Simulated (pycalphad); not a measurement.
CALPHAD calculation (pycalphad, COST 507 light-alloy database (1999)), 1 atm. These are 1990s assessments: newer ones move some temperatures and phases. Phase fractions are per mole of atoms. Diffusion is slow at the low end, where real alloys seldom reach equilibrium.

**Question.** Give the equilibrium state of Ta-33.2Ti (at.%) at 452 °C.

**Answer.** BCC_A2, fraction 0.847, with 21.6 Ti at.%; HCP_A3, fraction 0.153, with 97.8 Ti at.%.

**Question.** Give the equilibrium state of Ta-33.2Ti (at.%) at 2477 °C.

**Answer.** LIQUID, fraction 0.933, with 34.2 Ti at.%; BCC_A2, fraction 0.067, with 19.8 Ti at.%.

BCC_A2 is bcc; HCP_A3 is hcp.
